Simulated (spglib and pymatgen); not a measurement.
## ZrTiB4 in P6/mmm

Space group P6/mmm (No. 191); a = b = 3.097 Å, c = 6.795 Å, α = β = 90.00°, γ = 120.00°

```json
[
 {"atom": "Zr", "site": "1b", "symmetry": "6/mmm", "x": "0.0000", "y": "0.0000", "z": "0.5000"},
 {"atom": "Ti", "site": "1a", "symmetry": "6/mmm", "x": "0.0000", "y": "0.0000", "z": "0.0000"},
 {"atom": "B", "site": "4h", "symmetry": "3m.", "x": "0.3333", "y": "0.6667", "z": "0.2336"}
]
```

In the conventional cell, repeated periodically, the B atom at (0.3333, 0.6667, 0.2336) of the first cell is replaced by Sc; no atom relaxes.

Give the symmetry of the changed crystal and its independent sites.

Trigonal, point group 3m (order 6, from 24), Pearson symbol hP6. Sites in one of the equivalent settings:

Space group P3m1 (No. 156); a = b = 3.097 Å, c = 6.795 Å, α = β = 90.00°, γ = 120.00°

```tsv
atom	site	symmetry	x	y	z
Zr	1a	3m.	0.0000	0.0000	0.5000
Ti	1a	3m.	0.0000	0.0000	0.0000
B	1b	3m.	0.3333	0.6667	0.7664
B	1c	3m.	0.6667	0.3333	0.2336
B	1c	3m.	0.6667	0.3333	0.7664
Sc	1b	3m.	0.3333	0.6667	0.2336
```

Structure: Materials Project mp-1215178, relaxed with DFT. By spglib and pymatgen, symprec 0.01 Å.
